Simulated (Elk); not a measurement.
# Variants of one calculation on YGa3 (Pm-3m, 4 atoms in the cell)

```
YGa3
1.0
    4.25506     0.00000     0.00000
    0.00000     4.25506     0.00000
    0.00000     0.00000     4.25506
Y Ga
1 3
Direct
  0.00000   0.00000   0.00000
  0.00000   0.50000   0.50000
  0.50000   0.00000   0.50000
  0.50000   0.50000   0.00000
```

Base run A: PBEsol, all-electron FP-LAPW, Elk's shipped species files, default APW+lo basis in Elk, self-consistent single point.

Its settings: xctype = 22; swidth = 0.00499791 Ha; ngridk = 5 5 5; maxscl = 100.

The starting cell comes from a database of computed structures (which also holds hypothetical and non-ambient phases and stackings), without a prior relaxation at this level. Values depend on the basis (sphere radii, cutoffs, local orbitals), which need not be converged.

ΔF is the free energy per atom less that of run A. A dash stands where there is no value to compare (another energy zero or no entropy term, no result, no spin, no clean gap, or a mesh too coarse for one). Total energies depend on the potentials, the functional and any Hubbard or dispersion term, so they are compared only between runs that share all of them.

Run A gave: k-points 10; basis size 267; ending converged.

Runs:
- B: swidth: 0.00499791 Ha → 0.00110248 Ha
- C: gmaxvr: default → 9 1/bohr
- D: swidth: 0.00499791 Ha → 0.0183747 Ha
- E: lattice scaled by 1.03
- F: spinorb: default → true; lmaxi: default → 3; nempty: default → 10 per atom [PBEsol, spin-orbit coupling in second variation]
- G: ngridk: 5 5 5 → 10 10 10
- H: mixtype: default → 0
- I: nxoapwlo: default → 1
- J: ngridk: 5 5 5 → default; autokpt: default → true; radkpt: default → 20 bohr
- K: lmaxapw: default → 9

Q: What does run K change against A?

A: The free energy rises by 1.1 meV/atom.

Q: What does run J change against A?

A: The free energy rises by 66.9 meV/atom.

```csv
run,ΔF (meV/atom),k-points,basis size,ending
A,0.00,10,267,converged
B,14.4,10,267,converged
C,-0.32,10,267,converged
D,-154.0,10,267,converged
E,52.7,10,306,converged
F,–,10,267,converged
G,9.3,56,271,converged
H,–,10,267,not converged
I,127.5,10,267,converged
J,66.9,4,262,converged
K,1.07,10,267,converged
```
